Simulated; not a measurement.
# What SiPb2 (model cell, started as cuprite) distorts into

Aim: this structure of SiPb2 (model cell, started as cuprite) is to be tested for unstable modes, and one is followed downhill.

Calculated with an electronic-structure code; DFT PBE, scalar-relativistic, plane waves, PAW.

The structure was built from a prototype and need not be the compound's stable phase.

### Step 1. The starting structure

Symmetry: Pn-3m, No. 224, cubic system. Conventional cell: a = 6.148 Å, b = 6.148 Å, c = 6.148 Å, α = 90.00°, β = 90.00°, γ = 90.00°. Si has 4 Pb at 2.66 Å nearest. Nearest to Pb lie 2 Si at 2.66 Å. Farther neighbours are not listed.

Structure file:

```cif
data_structure
_symmetry_space_group_name_H-M 'Pn-3m:1'
_symmetry_Int_Tables_number 224
_cell_length_a 6.1481
_cell_length_b 6.1481
_cell_length_c 6.1481
_cell_angle_alpha 90.000
_cell_angle_beta 90.000
_cell_angle_gamma 90.000
_cell_volume 232.39
loop_
_atom_site_label
_atom_site_type_symbol
_atom_site_symmetry_multiplicity
_atom_site_Wyckoff_symbol
_atom_site_fract_x
_atom_site_fract_y
_atom_site_fract_z
_atom_site_occupancy
Si1 Si 2 a 0.00000 0.00000 0.00000 1
Pb1 Pb 4 b 0.25000 0.25000 0.25000 1
```

### Step 2. Response at finite wavevector

The cell comes from relaxations at this level that are not shown. Stability and thermal properties need the whole zone. Linear response on a 2×2×2 q mesh gives force constants as far as a supercell of that size would.

input.yaml

```yaml
crystal:
  lattice:
    - [6.1481006399, 0.0, 0.0]
    - [0.0, 6.1481006399, 0.0]
    - [0.0, 0.0, 6.1481006399]
  atoms:
    - { symbol: Si, position: [0.0, 0.0, 0.0] }
    - { symbol: Si, position: [0.5, 0.5, 0.5] }
    - { symbol: Pb, position: [0.25, 0.25, 0.25] }
    - { symbol: Pb, position: [0.75, 0.75, 0.25] }
    - { symbol: Pb, position: [0.75, 0.25, 0.75] }
    - { symbol: Pb, position: [0.25, 0.75, 0.75] }
kpoints:
  mp_grid: { grid: [6, 6, 6] }
hamiltonian:
  xc: pbe
scf:
  occupations: { method: methfessel_paxton, width: 0.2 }
output:
  eigenvalues: true
phonons:
  method: dfpt
  qmesh: [2, 2, 2]
  temperatures: { t_max: 1000, t_step: 50 }
  qpath:
    path:
      - [[0.0, 0.0, 0.0], [0.0, 0.5, 0.0], [0.5, 0.5, 0.0], [0.0, 0.0, 0.0], [0.5, 0.5, 0.5], [0.0, 0.5, 0.0]]
      - [[0.5, 0.5, 0.5], [0.5, 0.5, 0.0]]
    npoints: 10
```

The run is started by

```console
$ dft run input.yaml --threads 8 --pin off --max-ram 14336MiB --backend cpu --events-out ev --progress --plain --runs-dir out
```

Numbers of over 12 decimals in the logs are rounded to 6 here.

The program printed:

```text
Warning: phonons: the dynamical matrix that this run interpolates holds no multipole term above the dipole-dipole one, and a site of this crystal is no centre of inversion, so its interpolated transverse optical and acoustic branches and sound speeds can stay off near Gamma, and the density of states and the thermodynamics with them. What a run solves at a wave vector of phonons.qpoints, Gamma apart, where the deck admits one, is free of this, and under fd what a larger phonons.supercell samples
Engine: dft, aarch64-unknown-linux-gnu
Pseudopotentials: kind: paw
Pseudopotential: Si, paw, valence charge 4, recommended cutoff 420 eV (normal), Si.paw
Pseudopotential: Pb, paw, valence charge 14, recommended cutoff 420 eV (normal), Pb.paw
Functional definition: PBE
  parameter kappa = 0.804
  parameter beta = 0.066725
  exchange = pbe_x(kappa = kappa, mu = beta*pi^2/3)
  correlation = pbe_c(beta = beta)
Crystal: 6 atoms, lattice volume = 232.393 Å³
Basis set: ecut = 420 eV, 4553 PW (Γ), exchange–correlation on 96×96×96 points (8 copies of the dense FFT grid, shifted against one another)
Bands: 39, of which v1, the nominal top of the filled ones, is band 32 counted from 1 (31 counted from 0)
Symmetry: 48 space group operations
k-points: 20 of 216
Non-local potential: Si, projectors of the file, l = 0: 2, l = 1: 2, l = 2: 2
Non-local potential: Pb, projectors of the file, l = 0: 2, l = 1: 2, l = 2: 2, l = 3: 2
PAW form: soft (Blöchl's): semilocal exchange-correlation on the pseudo side does not see the compensation charge
PAW one-centre angular grid: Si, 110 points (default); XC on 64 Gauss nodes
PAW one-centre angular grid: Pb, 590 points (default); XC on 64 Gauss nodes
Initial density: superposition of atomic densities (neutral atoms: chi_scale 0, normalization atom), corrected by the library's trained network
Initial wavefunctions: pseudopotential atomic-orbital guess
Functional: x = pbe(κ = 0.804, μ = 0.219515), c = pbe(β = 0.066725)
SCF iter   1: F=—  HF=-48892.348567 eV  |F-HF|=—  |Δ(HF+E_count)|=         —  Δρ=2.13e-3  dr2=2.37e-2  ethr=1.77e-3  ⟨swp⟩=11.0  Hψ=3740  notcnv=0
preconditioner: auto → Kerker (q_TF=auto, 2.201 Å⁻¹)  [metal: Δε(μ)=0.038 eV  Ē_g=14.021 eV  σ=0.200 eV  W_gap=0.16  n_scr=32 (ndim 8)  ℏωp=19.5 eV  f_vac=0.002  D(μ)=4.21/eV (n_scr^D=26)]
SCF iter   2: F=—  HF=-48892.350699 eV  |F-HF|=—  |Δ(HF+E_count)|=   2.13e-3  S|Δr|=    0.00e0  Δρ=1.27e-3  dr2=6.82e-3  ethr=3.70e-5  ⟨swp⟩=2.6  Hψ=1417  notcnv=0  defer=2
SCF iter   3: F=—  HF=-48892.351373 eV  |F-HF|=—  |Δ(HF+E_count)|=   6.75e-4  S|Δr|=    0.00e0  Δρ=3.22e-4  dr2=5.32e-4  ethr=1.07e-5  ⟨swp⟩=2.0  Hψ=926  notcnv=0  defer=2
SCF iter   4: F=—  HF=-48892.351551 eV  |F-HF|=—  |Δ(HF+E_count)|=   1.78e-4  S|Δr|=    0.00e0  Δρ=9.18e-5  dr2=3.28e-5  ethr=8.31e-7  ⟨swp⟩=2.0  Hψ=1003  notcnv=0  defer=2
SCF iter   5: F=—  HF=-48892.351573 eV  |F-HF|=—  |Δ(HF+E_count)|=   2.13e-5  S|Δr|=    0.00e0  Δρ=2.46e-5  dr2=2.23e-6  ethr=5.12e-8  ⟨swp⟩=2.0  Hψ=1033  notcnv=0  defer=2
SCF iter   6: F=—  HF=-48892.351535 eV  |F-HF|=—  |Δ(HF+E_count)|=   3.72e-5  S|Δr|=    0.00e0  Δρ=7.94e-6  dr2=1.92e-7  ethr=3.49e-9  ⟨swp⟩=2.8  Hψ=1407  notcnv=0  defer=2
SCF iter   7: F=—  HF=-48892.351536 eV  |F-HF|=—  |Δ(HF+E_count)|=   1.32e-7  S|Δr|=    0.00e0  Δρ=2.13e-6  dr2=1.13e-8  ethr=3.01e-10  ⟨swp⟩=2.0  Hψ=1427  notcnv=0  defer=2
SCF iter   8: F=—  HF=-48892.351536 eV  |F-HF|=—  |Δ(HF+E_count)|=   1.30e-8  S|Δr|=    0.00e0  Δρ=6.27e-7  dr2=1.99e-9  ethr=1.76e-11  ⟨swp⟩=2.0  Hψ=1013  notcnv=0  defer=2
SCF iter   9: F=—  HF=-48892.351536 eV  |F-HF|=—  |Δ(HF+E_count)|=   1.05e-9  S|Δr|=    0.00e0  Δρ=2.64e-7  dr2=2.31e-10  ethr=3.11e-12  ⟨swp⟩=3.0  Hψ=1476  notcnv=0  defer=2
SCF iter  10: F=—  HF=-48892.351536 eV  |F-HF|=—  |Δ(HF+E_count)|=  1.31e-10  S|Δr|=    0.00e0  Δρ=7.77e-8  dr2=2.07e-11  ethr=1.00e-12  ⟨swp⟩=2.0  Hψ=858  notcnv=0  defer=2
SCF iter  11: F=-48892.351536 eV  HF=-48892.351536 eV  |F-HF|=3.64e-11  |Δ(HF+E_count)|=  2.91e-11  S|Δr|=    0.00e0  Δρ=1.43e-8  dr2=7.08e-13  ethr=1.00e-12  ⟨swp⟩=11.8  Hψ=4312  notcnv=0
SCF 1 converged in 11 iterations: F = -48892.351536 eV  dr2 = 7.08e-13
  greatest PAW one-centre occupation: 0.979 electrons in one spin orbital (limit 2), on the Pb atom at site 4 (counted from 0), in its partial waves of l = 2
Initial density: read from a saved state, or passed on in memory by an earlier SCF of this step, an earlier step, the calling program or the single point that the run made first
iter 1 solved again at ethr=4.57e-7 eV; its pass at ethr=3.10e-3 eV (dr2=2.93e-4 eV) is discarded
SCF iter   1: F=—  HF=-48892.351574 eV  |F-HF|=—  |Δ(HF+E_count)|=         —  Δρ=6.98e-7  dr2=2.66e-9  ethr=4.57e-7  ⟨swp⟩=4.4  Hψ=6237  notcnv=0
eigensolver tolerance schedule: the retry pair's looser diagonalisation over-reported the residual by 109897.95 of it (diagonalisation noise at an unbounded share of the residual, at the tolerance the schedule requests for it); recorded, not acted on — ethr = c·dr2/N_el stays at c = 1.0e-1
preconditioner: auto → Kerker (q_TF=auto, 2.201 Å⁻¹)  [metal: Δε(μ)=0.051 eV  Ē_g=14.000 eV  σ=0.200 eV  W_gap=0.22  n_scr=32 (ndim 8)  ℏωp=19.5 eV  f_vac=0.000  D(μ)=4.16/eV (n_scr^D=26)]
SCF iter   2: F=—  HF=-48892.351536 eV  |F-HF|=—  |Δ(HF+E_count)|=   3.89e-5  S|Δr|=    0.00e0  Δρ=3.48e-7  dr2=6.04e-10  ethr=4.16e-12  ⟨swp⟩=4.3  Hψ=2484  notcnv=0
SCF iter   3: F=—  HF=-48892.351536 eV  |F-HF|=—  |Δ(HF+E_count)|=  8.73e-11  S|Δr|=    0.00e0  Δρ=2.30e-7  dr2=2.74e-10  ethr=1.00e-12  ⟨swp⟩=1.1  Hψ=782  notcnv=0
SCF iter   4: F=—  HF=-48892.351536 eV  |F-HF|=—  |Δ(HF+E_count)|=  5.82e-11  S|Δr|=    0.00e0  Δρ=1.32e-7  dr2=8.79e-11  ethr=1.00e-12  ⟨swp⟩=1.1  Hψ=781  notcnv=0
SCF iter   5: F=—  HF=-48892.351536 eV  |F-HF|=—  |Δ(HF+E_count)|=  7.28e-12  S|Δr|=    0.00e0  Δρ=9.73e-8  dr2=5.25e-11  ethr=1.00e-12  ⟨swp⟩=1.1  Hψ=783  notcnv=0
SCF iter   6: F=—  HF=-48892.351536 eV  |F-HF|=—  |Δ(HF+E_count)|=  1.46e-11  S|Δr|=    0.00e0  Δρ=8.84e-8  dr2=4.24e-11  ethr=1.00e-12  ⟨swp⟩=1.1  Hψ=782  notcnv=0
SCF iter   7: F=-48892.351536 eV  HF=-48892.351536 eV  |F-HF|=2.18e-11  |Δ(HF+E_count)|=    0.00e0  S|Δr|=    0.00e0  Δρ=3.25e-8  dr2=6.37e-12  ethr=1.00e-12  ⟨swp⟩=4.5  Hψ=2415  notcnv=0
SCF 2 converged in 7 iterations: F = -48892.351536 eV  dr2 = 6.37e-12
  greatest PAW one-centre occupation: 0.979 electrons in one spin orbital (limit 2), on the Pb atom at site 2 (counted from 0), in its partial waves of l = 2
phonons: the bands overlap, so this run is a metal and interpolates without the dipole-dipole term. If the crystal is really an insulator or semiconductor, its LO-TO splitting is missing
NSCF: frozen V_eff on 20 k-points
NSCF: frozen V_eff on 68 k-points
DFPT response loops at q = (0, 0, 0) (fractional): preconditioner auto → Kerker (q_TF=auto, 2.201 Å⁻¹) (partly filled bands, converged f_vac=0.000); β = 1.00, the filter's whole step (`scf.mixing.beta` (0.50) is not read by the response loops under this deck's `scf.mixing.preconditioner`; to damp them name `kerker` or `kerker_dos`, under which they read `scf.mixing.beta`, and type it under 1.00, their step now; both keys bind the ground state too); Broyden in place of MSR1
NSCF: frozen V_eff on 224 k-points
DFPT response loops at q = (0, 0, -0.5) (fractional): mixed as the last ones told, above
NSCF: frozen V_eff on 224 k-points
DFPT response loops at q = (0, -0.5, -0.5) (fractional): mixed as the last ones told, above
NSCF: frozen V_eff on 136 k-points
DFPT response loops at q = (-0.5, -0.5, -0.5) (fractional): mixed as the last ones told, above
SCF converged after 11 iterations
Stability not checked: this state was not tested for a lower state beside it, because cold or Methfessel-Paxton smearing, or corrected tetrahedra, fill the levels in a way that the test cannot read (fill_not_monotonic; see scf.lower_state_search)
Free energy (F): -48892.351536 eV
Harris-Foulkes:  -48892.351536 eV  (|F-HF|=3.64e-11)
Internal energy: -48892.352779 eV  (E = F + TS)
E sigma→0 (E₀):  -48892.351846 eV
Entropy (-TS):   0.001243 eV (0.207 meV/atom)
Fermi energy:    5.563664 eV
--- Per-component energies (eV) ---
  E_band       = -438.980096
  E_kinetic    = 1228.094507
  E_local      = -5602.453281  (includes V_loc(G=0)·N_el)
  E_nonlocal   = 1451.173243
  E_hartree    = 2222.606267
  E_xc         = -986.484078
  E_vxc        = -613.912188  (∫ρ·V_xc dr)
  E_paw        = -42649.121291  (= ΣΔE_a)
  E_vpaw       = -1347.095082  (= ΣTr[D̂ρ^β])
  E_aug_tail   = 0.000196  (compensation charges beyond the density's cutoff)
  E_ewald      = -4556.168342
  E_smearing   = 0.001243  (= −TS)
  E_closure    = -0.000000  (closes the sum)
  Σ components = -48892.351536   (vs F -48892.351536, Δ=0.00e0)
--- Band table (eV; the first three rows and the last of 20) ---
  k-point 0: bands = [... 28 lower, 2.9003, 3.8764, 3.8764, 6.7462, 6.7462, 6.7462, 6.7621, 6.7621, ... 3 higher]
  k-point 1: bands = [... 28 lower, 3.7456, 3.9922, 4.0474, 6.1619, 6.1619, 6.3512, 6.7946, 7.2252, ... 3 higher]
  k-point 2: bands = [... 28 lower, 4.3345, 4.5046, 4.7091, 5.5989, 5.8984, 5.8984, 6.6152, 6.7139, ... 3 higher]
  k-point 19: bands = [... 28 lower, 2.8918, 5.4460, 5.4460, 5.4460, 7.3157, 7.3157, 7.3157, 7.4999, ... 3 higher]
--- Phonons (Γ-DFPT): 2 representative perturbations + reference (Σ response iterations 7) ---
  ASR residual: 1.076e-5 → 0.000e0 eV/Å²; symmetrization residual: 2.628e-6 eV/Å²
  ASR residual per site (eV/Å²): 8.23e-6 8.23e-6 1.08e-5 1.08e-5 1.08e-5 1.08e-5
  Γ frequencies (cm⁻¹): -57.62 -57.62 -57.62 -47.14 -47.14 -47.14 -44.83 -44.83 0.00 0.00 0.00 110.34 195.26 195.26 195.26 247.62 247.62 247.62
--- Phonons (arbitrary-q DFPT): 4 irreducible q on the 2×2×2 mesh ---
  q = [0.0000, 0.0000, 0.0000] (star 1, of the zone-centre solve; hermiticity 1.20e-6, symmetrization 7.06e-12): -57.62 -57.62 -57.62 -47.14 -47.14 -47.14 -44.83 -44.83 -0.00 0.00 0.00 110.34 195.26 195.26 195.26 247.62 247.62 247.62
  q = [0.0000, 0.0000, -0.5000] (star 3, 4 solved perturbations in 284 linear systems a pass and spin channel, the states on 112 of 216 k-point pairs; hermiticity 2.35e-6, symmetrization 2.29e-12): -56.76 -56.76 -51.26 -51.26 -48.31 -48.31 -38.02 -38.02 -26.06 -26.06 66.03 66.03 173.37 173.37 233.23 233.23 260.55 260.55
  q = [0.0000, -0.5000, -0.5000] (star 3, 4 solved perturbations in 284 linear systems a pass and spin channel, the states on 112 of 216 k-point pairs; hermiticity 1.41e-6, symmetrization 1.37e-12): -56.69 -56.69 -51.46 -51.46 -40.54 -40.54 -40.11 -40.11 -25.94 -25.94 67.50 67.50 173.52 173.52 224.79 224.79 257.16 257.16
  q = [-0.5000, -0.5000, -0.5000] (star 1, 2 solved perturbations in 108 linear systems a pass and spin channel, the states on 68 of 216 k-point pairs; hermiticity 1.42e-6, symmetrization 2.16e-12): -67.89 -67.89 -67.89 -38.77 -38.77 -38.77 -36.25 -36.25 -22.26 -22.26 -22.26 111.81 210.17 210.17 210.17 247.21 247.21 247.21
  sum rule: each row above includes the acoustic sum rule's correction from the zone centre's row sums; it moved no ω² by more than (0.28 cm⁻¹)²
  mesh force constants: q→R imaginary residual 3.04e-17; ASR residual 1.076e-5 → 0.000e0 eV/Å²; symmetrization residual 4.885e-15 eV/Å²
  interpolated dispersion: 62 rows × 18 modes
  density of states and harmonic sums: on the 10×10×10 q-mesh, interpolated from the force constants of a 2×2×2 supercell (no non-analytic term)
  largest difference from the sums on the solved wave vectors: F 7.66e-2 eV, S 9.57e-5 and C_V 2.04e-5 eV/K
  zero-point energy: 0.090365 eV/cell   skipped modes (ω ≤ 0): 565, of them read as no rigid motion or as one in doubt: 562 (1.002e1 modes/cell left out, lowest -67.89 cm⁻¹)   left out of the sums: 5.57e-1 of the cell's modes: C_V's classical limit lies that fraction below 3 k_B per atom; for a crystal, a wire or a layer, F and S can be off by more, and a phonons.interpolated_qmesh denser along its periods is the remedy for the sampling
```

The job ended after 4.6 min (8 threads of Arm Neoverse N1, shared host; peak memory 3.1 GiB).

Numbers from this step:

* volume per atom: 38.73 Å³
* gap on the k-mesh: 0 eV
* sum-rule residual before enforcement: 1.08e-5 eV/Å²
* lowest frequency on the path: -67.89 cm⁻¹
* point group: m-3m
* highest frequency on the path or at a solved wavevector: 262.3 cm⁻¹
* highest optical mode at the zone centre (no LO-TO term): 247.6 cm⁻¹
* lowest optical zone-centre mode: -57.62 cm⁻¹
* lowest mode on the q mesh (acoustic modes at Γ apart): -67.89 cm⁻¹

Frequencies (cm⁻¹) solved at each irreducible wavevector; negative means imaginary. Frequencies by wavevector, by row:

```
q in reciprocal lattice units  star  mode 1  mode 2  mode 3  mode 4  mode 16  mode 17  mode 18
                        0 0 0     1   -57.6   -57.6   -57.6   -47.1    247.6    247.6    247.6
                     0 0 -0.5     3   -56.8   -56.8   -51.3   -51.3    233.2    260.6    260.6
                  0 -0.5 -0.5     3   -56.7   -56.7   -51.5   -51.5    224.8    257.2    257.2
               -0.5 -0.5 -0.5     1   -67.9   -67.9   -67.9   -38.8    247.2    247.2    247.2
```

Interpolated from a 2×2×2 q mesh. Phonon branches along the path, in cm⁻¹:

```
    point  branch 1  branch 2  branch 3  branch 4  branch 15  branch 16  branch 17  branch 18
        Γ       -58       -58       -58       -47        195        248        248        248
  halfway       -54       -54       -52       -51        211        245        255        255
        X       -57       -57       -51       -51        233        233        260        260
  halfway       -57       -57       -51       -51        226        226        260        260
        M       -57       -57       -52       -52        225        225        257        257
  halfway       -55       -54       -54       -50        205        244        254        260
        Γ       -58       -58       -58       -47        195        248        248        248
  halfway       -60       -60       -48       -48        194        252        254        254
        R       -68       -68       -68       -39        210        247        247        247
  halfway       -65       -60       -49       -49        208        242        253        260
        X       -57       -57       -51       -51        233        233        260        260
jump to R       -68       -68       -68       -39        210        247        247        247
  halfway       -65       -65       -58       -44        213        240        254        254
        M       -57       -57       -52       -52        225        225        257        257
```

Symmetry leaves 4 wavevectors to solve. The lowest mode among them, the acoustic zeros apart, lies at q = (-0.5, -0.5, -0.5) and is imaginary, 67.9i cm⁻¹, so the energy falls along it.

### Step 3. The mode frozen in, largest atomic shift 0 Å

The mode followed lies at q = (-0.5, -0.5, -0.5) with frequency 67.9i cm⁻¹ and is 3-fold degenerate, the softest among the wavevectors solved. At small amplitude the distorted cell has space group no. 166 by a symmetry search on the positions. The undistorted cell that holds it gives the zero of energy on the same k mesh.

System of this step: SiPb2 (model cell, started as cuprite). It takes space group Pn-3m (No. 224, cubic). Conventional cell: a = 6.148 Å, b = 6.148 Å, c = 6.148 Å, α = 90.00°, β = 90.00°, γ = 90.00°. Nearest to Si lie 4 Pb at 2.66 Å. Nearest to Pb lie 2 Si at 2.66 Å. Farther neighbours are not listed.

input.yaml

```yaml
crystal:
  lattice:
    - [6.1481006399, 6.1481006399, 0.0]
    - [6.1481006399, 0.0, 6.1481006399]
    - [6.1481006399, 0.0, -6.1481006399]
  atoms:
    - { symbol: Si, position: [0.0, 1.0, 1.0] }
    - { symbol: Si, position: [0.0, 0.5, 0.5] }
    - { symbol: Si, position: [0.5, 0.25, 0.75] }
    - { symbol: Si, position: [0.5, 0.75, 0.25] }
    - { symbol: Pb, position: [0.25, 0.125, 0.875] }
    - { symbol: Pb, position: [0.25, 0.625, 0.375] }
    - { symbol: Pb, position: [0.75, 0.125, 0.875] }
    - { symbol: Pb, position: [0.75, 0.625, 0.375] }
    - { symbol: Pb, position: [0.25, 0.625, 0.875] }
    - { symbol: Pb, position: [0.25, 0.125, 0.375] }
    - { symbol: Pb, position: [0.75, 0.125, 0.375] }
    - { symbol: Pb, position: [0.75, 0.625, 0.875] }
kpoints:
  mp_grid: { grid: [6, 6, 6] }
hamiltonian:
  xc: pbe
scf:
  occupations: { method: methfessel_paxton, width: 0.2 }
output:
  forces: true
  stress: true
  eigenvalues: true
```

The program printed:

```text
[...]
Crystal: 12 atoms, lattice volume = 464.786 Å³
Basis set: ecut = 420 eV, 9185 PW (Γ), exchange–correlation on 120×120×120 points (8 copies of the dense FFT grid, shifted against one another)
Bands: 77, of which v1, the nominal top of the filled ones, is band 64 counted from 1 (63 counted from 0)
Symmetry: 96 space group operations
[...]
k-points: 16 of 216
[...]
k-point 0: bands = [... 60 lower, 5.4482, 5.4482, 5.4482, 6.7451, 6.7451, 6.7451, 6.7672, 6.7672, ... 9 higher]
  k-point 1: bands = [... 60 lower, 5.3471, 5.3471, 5.5360, 6.1623, 6.1623, 6.5377, 6.8164, 7.0060, ... 9 higher]
  k-point 2: bands = [... 60 lower, 5.0633, 5.0633, 5.4259, 5.5174, 5.8245, 5.8245, 6.5176, 6.5176, ... 9 higher]
  k-point 15: bands = [... 60 lower, 4.6779, 4.6779, 5.0617, 5.0617, 5.4589, 5.4589, 6.0830, 6.0830, ... 9 higher]
[key lines of the parts left out:]
SCF converged after 7 iterations
Free energy (F): -97784.732152 eV
Fermi energy:    5.590099 eV
P = ⅓ Tr σ = 0.0387 GPa (0.387 kbar)
```

Elapsed: 6.8 s, on 8 threads; peak memory 1.9 GiB.

Numbers from this step:

| Quantity | Value |
| --- | --- |
| pressure | 0.03867 GPa |
| energy from the undistorted cell | 0 meV/atom |

The run ends at a pressure of 0.04 GPa.

(Continued in part 2 of 2.)

[Logs are printed without paths, hosts, clocks, repeated set-up lines and the standing remarks that a program may print on its own settings, such as how far it seeks lower states.]

[Hosts, paths, dates, database ids (printed as entryN), source tags and the programs' standing remarks are cut or masked in the printed files.]
